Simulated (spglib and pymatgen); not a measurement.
A powder of MgTeH12O9 is trigonal.

Simulated powder pattern, Cu Kα1, λ = 1.54056 Å (kinematic, ideal powder, no thermal factors, no anomalous dispersion; the 18 strongest lines at most, above 1 %, up to 2θ = 90°):

```tsv
2θ (°)	I/Imax (%)
14.95	56
19.61	100
22.70	66
24.75	24
29.64	20
30.17	46
31.77	55
34.31	12
35.79	22
36.24	38
42.76	13
46.32	28
46.36	10
50.80	28
53.55	23
54.93	12
58.93	10
62.40	13
```

Index the lines and give the lattice centring and cell parameters.

Centring R, a = b = 9.047 Å, c = 9.034 Å, α = β = 90.00°, γ = 120.00°. Lines: 14.95° (1 0 -1 1), 19.61° (1 1 -2 0), 22.70° (0 1 -1 2), 24.75° (0 2 -2 1), 29.64° (0003), 30.17° (2 0 -2 2), 31.77° (3 -1 -2 1)+(2 1 -3 1), 34.31° (3 0 -3 0), 35.79° (2 -1 -1 3)+(1 1 -2 3), 36.24° (1 2 -3 2)+(3 -2 -1 2), 42.76° (4 -3 -1 1)+(1 3 -4 1), 46.32° (3 1 -4 2)+(4 -1 -3 2), 46.36° (0 2 -2 4), 50.80° (3 -1 -2 4)+(2 1 -3 4), 53.55° (4 1 -5 0)+(1 4 -5 0), 54.93° (2 3 -5 2)+(5 -3 -2 2), 58.93° (4 -3 -1 4)+(1 3 -4 4), 62.40° (5 -1 -4 3)+(1 4 -5 3). The structure behind the pattern has space group R3, hexagonal axes (No. 146); the lines alone need not fix it.

The structure is the DFT-relaxed one (GGA, GGA+U or r2SCAN) of Materials Project entry mp-23888. By spglib and pymatgen, symprec 0.01 Å.
